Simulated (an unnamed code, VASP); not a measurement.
**Cross-check of CaBrCl (1T-CaClBr monolayer) between VASP and the unnamed code**

Aim: how closely do two programs agree when they are given the same cell, functional and k mesh? Of the first pair: The structure shown is the start of the unnamed-code relaxation below; VASP solves that cell, so the two are compared at the walk's first step.

Calculated with the unnamed code; plane waves, with VASP 6.6.1 beside it; PBE.

## 1. The structure

The cell holds 3 atoms: 1 Br, 1 Ca and 1 Cl. Its edges and angles: a = 4.016 Å, b = 4.016 Å, c = 30.070 Å, α = 90.0°, β = 90.0°, γ = 120.0°. Vacuum lies along c. The height across the vacuum is the one that the program set for its solve, not the one typed.

## 2. The unnamed code: relaxation, PBE

The unnamed code runs on its default PAW (the set named soft_2) files.

The two programs are compared at the cell with which this relaxation starts, whose forces are those of its first step.

Contents of input.yaml:

```yaml
crystal:
  lattice:
    - [4.016226, 0.0, 0.0]
    - [-2.008113, 3.4781537433, 0.0]
    - [0.0, 0.0, 19.1347903352]
  atoms:
    - { symbol: Br, position: [0.6666666667, 0.3333333333, 0.4180866296] }
    - { symbol: Ca, position: [0.0, 0.0, 0.5084083044] }
    - { symbol: Cl, position: [0.3333333333, 0.6666666667, 0.5819133704] }
  periodic: [true, true, false]
kpoints:
  mp_grid: { grid: [9, 9, 1] }
hamiltonian:
  xc: pbe
scf:
  occupations: { method: fermi_dirac, width: 0.05 }
relax:
  f_tol: 0.01
  max_steps: 90
  cell: {}
```

Run with:

```sh
dft run input.yaml --threads 4 --pin off --max-ram 8192MiB --backend cpu --events-out ev --progress --plain --runs-dir out
```

Numbers of over 12 decimals in the logs are rounded to 6 here.

Output:

```text
Warning: crystal.periodic: the lattice vector that does not repeat stood 0.000° off the slab's normal, 19.135 Å along it as the deck builds it. The run solves the slab on a vector along the normal, 30.070 Å long, with every atom where it was (on the deck's vector they left 16.00 Å outside them, and the widest stretch free of ions among them is 1.73 Å). A fractional position that the run reports is one of the run's ce [...]
crystal.periodic: the lattice vector that does not repeat stood 0.000° off the slab's normal, 19.135 Å along it as the deck builds it. The run solves the slab on a vector along the normal, 30.070 Å long, with every atom where it was (on the deck's vector they left 16.00 Å outside them, and the widest stretch free of ions among them is 1.73 Å). A fractional position that the run reports is one of the run's cell, which [...]
Engine: dft, x86_64-unknown-linux-gnu
Pseudopotentials: kind: paw
Pseudopotential: Br, paw, valence charge 7, recommended cutoff 420 eV (normal), Br.paw
Pseudopotential: Ca, paw, valence charge 10, recommended cutoff 420 eV (normal), Ca.paw
Pseudopotential: Cl, paw, valence charge 7, recommended cutoff 420 eV (normal), Cl.paw
Functional definition: PBE
  parameter kappa = 0.804
  parameter beta = 0.066725
  exchange = pbe_x(kappa = kappa, mu = beta*pi^2/3)
  correlation = pbe_c(beta = beta)
Crystal: 3 atoms, lattice volume = 420.044 Å³
Basis set: ecut = 420 eV, 8249 PW (Γ), exchange–correlation on 54×54×432 points (8 copies of the dense FFT grid, shifted against one another)
Bands: 16, of which v1, the nominal top of the filled ones, is band 12 counted from 1 (11 counted from 0)
Symmetry: 6 space group operations
Space group: P3m1 (ITA 156), of the structure as read, at distance tolerance 7.5e-5 Å
k-points: 12 of 81 (time reversal used)
Non-local potential: Br, projectors of the file, l = 0: 2, l = 1: 2, l = 2: 2
Non-local potential: Ca, projectors of the file, l = 0: 3, l = 1: 2, l = 2: 2
Non-local potential: Cl, projectors of the file, l = 0: 2, l = 1: 2, l = 2: 2
PAW form: soft (Blöchl's): semilocal exchange-correlation on the pseudo side does not see the compensation charge
PAW one-centre angular grid: Br, 110 points (default); XC on 64 Gauss nodes
PAW one-centre angular grid: Ca, 110 points (default); XC on 64 Gauss nodes
PAW one-centre angular grid: Cl, 110 points (default); XC on 64 Gauss nodes
Initial density: superposition of atomic densities (neutral atoms: chi_scale 0, normalization atom), corrected by the library's trained network
Initial wavefunctions: pseudopotential atomic-orbital guess
Functional: x = pbe(κ = 0.804, μ = 0.219515), c = pbe(β = 0.066725)
SCF iter   1: F=—  HF=-5686.167274 eV  |F-HF|=—  |Δ(HF+E_count)|=         —  Δρ=3.65e-4  dr2=1.57e-3  ethr=1.77e-3  ⟨swp⟩=19.2  Hψ=2418  notcnv=0
[...]
SCF iter   2: F=—  HF=-5686.232554 eV  |F-HF|=—  |Δ(HF+E_count)|=   4.35e-4  Δρ=3.86e-4  dr2=1.33e-3  ethr=1.47e-5  ⟨swp⟩=2.0  Hψ=296  notcnv=0
SCF iter   3: F=—  HF=-5686.232463 eV  |F-HF|=—  |Δ(HF+E_count)|=   9.13e-5  Δρ=1.95e-4  dr2=5.57e-4  ethr=5.56e-6  ⟨swp⟩=3.4  Hψ=375  notcnv=0
SCF iter   4: F=—  HF=-5686.232375 eV  |F-HF|=—  |Δ(HF+E_count)|=   8.76e-5  Δρ=5.17e-5  dr2=8.37e-6  ethr=2.32e-6  ⟨swp⟩=2.4  Hψ=274  notcnv=0
SCF iter   5: F=—  HF=-5686.232463 eV  |F-HF|=—  |Δ(HF+E_count)|=   8.82e-5  Δρ=2.13e-5  dr2=1.96e-6  ethr=3.49e-8  ⟨swp⟩=3.2  Hψ=393  notcnv=0
SCF iter   6: F=-5686.232464 eV  HF=-5686.232464 eV  |F-HF|=1.55e-8  |Δ(HF+E_count)|=   2.32e-7  Δρ=3.93e-6  dr2=4.94e-8  ethr=1.25e-9  ⟨swp⟩=4.8  Hψ=1024  notcnv=0
SCF 3 converged in 6 iterations: F = -5686.232464 eV  dr2 = 4.94e-8
relax step   3: F+E_penalty+E_count = -5686.23246370 eV  Δ(F+E_penalty+E_count) = -1.840e-2 eV  max|allowed force component| = 1.062e-1 eV/Å  Δτ_max = 0.0543 Å  P = +0.353 N/m  Ω = 453.957 Å³  energy of the carried Pulay correction = -2.743e-4 eV  fix = [c, alpha, beta]  reactions: c +0.000 N/m  (6 SCF iters, dr2 threshold 3.00e-7 eV, accepted)
[...]
relax step   4: F+E_penalty+E_count = -5686.23380840 eV  Δ(F+E_penalty+E_count) = -1.345e-3 eV  max|allowed force component| = 9.220e-2 eV/Å  Δτ_max = 0.0210 Å  P = -0.190 N/m  Ω = 461.707 Å³  energy of the carried Pulay correction = -3.340e-4 eV  fix = [c, alpha, beta]  reactions: c -0.000 N/m  (6 SCF iters, dr2 threshold 3.00e-7 eV, accepted)
[...]
relax step   5: F+E_penalty+E_count = -5686.23527665 eV  Δ(F+E_penalty+E_count) = -1.468e-3 eV  max|allowed force component| = 5.106e-3 eV/Å  Δτ_max = 0.0169 Å  P = -0.003 N/m  Ω = 460.662 Å³  energy of the carried Pulay correction = -3.260e-4 eV  fix = [c, alpha, beta]  reactions: c -0.000 N/m  (5 SCF iters, dr2 threshold 3.00e-7 eV, accepted)
[...]
relax step   6: F+E_penalty+E_count = -5686.23560614 eV  Δ(F+E_penalty+E_count) = -3.295e-4 eV  max|allowed force component| = 5.237e-3 eV/Å  Δτ_max = 0.0000 Å  P = -0.003 N/m  Ω = 460.662 Å³  fix = [c, alpha, beta]  reactions: c -0.000 N/m  stress off target by 2.56e-3 N/m on what of the cell is left free  SCF on the basis re-selected at this cell (its energy is not comparable with the rows above)  (7 SCF iters)
basis re-selected at this cell: Δ(F+E_penalty+E_count) = -3.295e-4 eV, ΔP = +0.001 N/m vs the last step (what re-selecting the basis moved, of the pressure what is left beyond the Pulay correction that the steps carried, after the strain that the cell walked since its last selection, with what the two solves' SCF thresholds leave and, on support functions, any second-order correction that the steps lacked; it is no measure of the basis error at this ecutwfc). The dense FFT grid was sized anew with the basis: this SCF ran on 30×30×216 points, the steps before it on 27×27×216, so part of this shift can come from that change (see relax.cell in the input reference). [rest of the remark cut]
SCF converged after 7 iterations
Free energy (F): -5686.235606 eV
Harris-Foulkes:  -5686.235606 eV  (|F-HF|=2.00e-11)
Internal energy: -5686.235606 eV  (E = F + TS)
E sigma→0 (E₀):  -5686.235606 eV
Fermi energy:    -5.048083 eV
--- Per-component energies (eV) ---
  E_band       = -441.911647
  E_kinetic    = 572.581626
  E_local      = -21938.224373  (includes V_loc(G=0)·N_el)
  E_nonlocal   = 162.129692
  E_hartree    = 10616.201100
  E_xc         = -509.759845
  E_vxc        = -397.853107  (∫ρ·V_xc dr)
  E_paw        = -3764.240099  (= ΣΔE_a)
  E_vpaw       = -72.947797  (= ΣTr[D̂ρ^β])
  E_aug_tail   = 0.000084  (compensation charges beyond the density's cutoff)
  E_ewald      = 9175.076208
  E_smearing   = -0.000000  (= −TS)
  E_closure    = -0.000000  (closes the sum)
  Σ components = -5686.235606   (vs F -5686.235606, Δ=0.00e0)
--- Forces (eV/Å), atoms counted from 1 ---
  atom   1  Br     0.00000000    -0.00000000     0.00333132
  atom   2  Ca    -0.00000000     0.00000000    -0.00523688
  atom   3  Cl    -0.00000000     0.00000000     0.00190693
  max |Σ_I F_I| component: 1.37e-6 eV/Å
--- 2D stress c σ (N/m, compression-positive) ---
       -0.002564      -0.000000       0.000000
       -0.000000      -0.002564       0.000000
        0.000000       0.000000      -0.000000
  P = ½ c Tr σ = -0.0026 N/m
--- Relaxed structure (5 steps of the walk, 5 accepted, 1 SCFs on fresh bases) ---
  F+E_penalty+E_count = -5686.23560614 eV   max|allowed force component| = 5.237e-3 eV/Å   (the final SCF, on the basis selected at the relaxed cell)
  cell:  # Å, volume = 460.6619 Å³
    - [4.205931, 0, 0]
    - [-2.102965, 3.642443, 0]
    - [0, 0, 30.069581]
  atoms:
    - { symbol: Br, position: [0.666667, 0.333333, 0.269327] }
    - { symbol: Ca, position: [-4.337424818168578e-19, 0, 0.322743] }
    - { symbol: Cl, position: [0.333333, 0.666667, 0.367806] }
```

Wall time 7.7 s (4 threads of Intel Xeon 6975P-C (Granite Rapids), shared host); peak memory 0.74 GiB.

Reading the cycles: dr2 is the Hartree energy of the density residual (eV), the measure of convergence; HF is the Harris–Foulkes estimate of the energy, which meets the free energy F at convergence.

## 3. VASP: single point, PBE, start cell, pair 1

The same cell, functional, mesh and smearing now go to VASP, with its own data sets.

Lines of VASP's logs that name or quote its potential files are left out.

Contents of INCAR:

```
SYSTEM = CaBrCl
PREC = Accurate
ENCUT = 400
EDIFF = 1E-06
NELM = 120
ISMEAR = -1
SIGMA = 0.05
LREAL = .FALSE.
ALGO = Normal
GGA = PE
NBANDS = 18
LORBIT = 11
LWAVE = .FALSE.
LCHARG = .FALSE.
ISIF = 2
LDIPOL = .TRUE.
IDIPOL = 3
DIPOL = 0.5 0.5 0.32
LVHAR = .TRUE.
LASPH = .TRUE.
GGA_COMPAT = .FALSE.
EFERMI = MIDGAP
NELMDL = -8
```

Contents of POSCAR:

```
CaBrCl
1.0
    4.0162260000      0.0000000000      0.0000000000
   -2.0081130000      3.4781540000      0.0000000000
    0.0000000000      0.0000000000     30.0695810000
Br Ca Cl
1 1 1
Direct
    0.6666667146      0.3333334292      0.2660496001
    0.0000000000      0.0000000000      0.3235258250
    0.3333332854      0.6666665708      0.3703008033
```

Contents of KPOINTS:

```
Automatic mesh
0
Gamma
9 9 1
0 0 0
```

PAW data sets: Br, Ca_sv and Cl (PBE family, release 64).

Run with:

```sh
mpirun -np 1 vasp_std
```

Output:

```text
[banner, memory and clock lines left out]
running    1 mpi-ranks, on    1 nodes
 distrk:  each k-point on    1 cores,    1 groups
 distr:  one band on    1 cores,    1 groups

 POSCAR found type information on POSCAR BrCaCl
 POSCAR found :  3 types and       3 ions
 LDA part: xc-table for (Slater+PW92), standard interpolation
 POSCAR, INCAR and KPOINTS ok, starting setup
 FFT: planning ... GRIDC
 FFT: planning ... GRID_SOFT
 FFT: planning ... GRID
 WAVECAR not read
 entering main loop
       N       E                     dE             d eps       ncg     rms          rms(c)
DAV:   1     0.156278401408E+03    0.15628E+03   -0.87722E+03   560   0.766E+02
DAV:   2     0.111889048401E+02   -0.14509E+03   -0.14303E+03   586   0.192E+02
DAV:   3    -0.116038735016E+02   -0.22793E+02   -0.22743E+02   680   0.688E+01
DAV:   4    -0.122192999147E+02   -0.61543E+00   -0.61419E+00   676   0.115E+01
DAV:   5    -0.122362837085E+02   -0.16984E-01   -0.16969E-01   664   0.161E+00
DAV:   6    -0.122365600246E+02   -0.27632E-03   -0.27622E-03   678   0.235E-01
DAV:   7    -0.122365679350E+02   -0.79104E-05   -0.79099E-05   702   0.334E-02
DAV:   8    -0.122365682004E+02   -0.26536E-06   -0.26533E-06   670   0.592E-03    0.501E+00
DAV:   9    -0.120318014281E+02    0.20477E+00   -0.40538E-01   518   0.318E+00    0.298E+00
DAV:  10    -0.120094290642E+02    0.22372E-01   -0.29189E-01   622   0.295E+00    0.108E+00
DAV:  11    -0.120112598057E+02   -0.18307E-02   -0.20328E-02   656   0.105E+00    0.245E-01
DAV:  12    -0.120110711084E+02    0.18870E-03   -0.16539E-03   624   0.275E-01    0.118E-01
DAV:  13    -0.120107997285E+02    0.27138E-03   -0.86195E-04   664   0.170E-01    0.461E-02
DAV:  14    -0.120108288100E+02   -0.29081E-04   -0.82187E-05   656   0.598E-02    0.460E-02
[...]
DAV:  20    -0.120116607741E+02   -0.65090E-04   -0.21849E-06   600   0.668E-03    0.238E-03
DAV:  21    -0.120116831004E+02   -0.22326E-04   -0.40555E-07   544   0.297E-03    0.169E-03
DAV:  22    -0.120116968368E+02   -0.13736E-04   -0.24573E-07   494   0.207E-03    0.590E-04
DAV:  23    -0.120117070423E+02   -0.10206E-04   -0.28835E-07   476   0.161E-03    0.371E-04
DAV:  24    -0.120117102620E+02   -0.32197E-05   -0.49440E-08   478   0.751E-04    0.286E-04
DAV:  25    -0.120117131376E+02   -0.28755E-05   -0.65443E-08   462   0.685E-04    0.973E-05
DAV:  26    -0.120117143414E+02   -0.12038E-05   -0.16126E-08   510   0.435E-04    0.120E-04
DAV:  27    -0.120117147417E+02   -0.40036E-06   -0.43551E-09   488   0.209E-04
   1 F= -.12011715E+02 E0= -.12011715E+02  d E =-.100879E-20
```

(Continued in part 2 of 2.)

[Lines on the potential files, build, host, timing and source positions are cut from VASP's logs without a mark.]

[Logs are printed without paths, hosts, clocks, repeated set-up lines and the standing remarks that a program may print on its own settings, such as how far it seeks lower states.]

[Hosts, paths, dates, database ids (printed as entryN), source tags and the programs' standing remarks are cut or masked in the printed files.]

[VASP runs that did not converge can be left out without a line of their own.]
